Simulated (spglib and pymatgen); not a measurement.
```
Cu5Sn2Te7
1.0
    6.79497    -3.03733     0.00000
    6.79497     3.03733     0.00000
   -1.34679     0.00000     9.50426
Cu Sn Te
5 2 7
Direct
  0.26599   0.73401   0.50000
  0.11668   0.59310   0.07320
  0.40690   0.88332   0.92680
  0.55209   0.01875   0.35755
  0.98125   0.44791   0.64245
  0.85114   0.29722   0.22351
  0.70278   0.14886   0.77649
  0.48257   0.51743   0.00000
  0.64513   0.65105   0.44506
  0.34895   0.35487   0.55494
  0.95131   0.88313   0.29209
  0.11687   0.04869   0.70791
  0.26125   0.18891   0.13793
  0.81109   0.73875   0.86207
```

**Question.** Give the reciprocal lattice vectors (with 2π) and the volume of the Brillouin zone.

**Answer.** rows in 1/Å:
```
 0.4623  -1.0343   0.0655
 0.4623   1.0343   0.0655
 0.0000   0.0000   0.6611
```

Zone volume 0.6323 Å⁻³.

**Question.** Reduce the Γ-centred 4×4×3 Monkhorst–Pack mesh by symmetry and time reversal: how many points are left?

**Answer.** 17 of 48.

Structure: Materials Project mp-1103821, relaxed with DFT. Analysis: spglib and pymatgen, 0.01 Å.
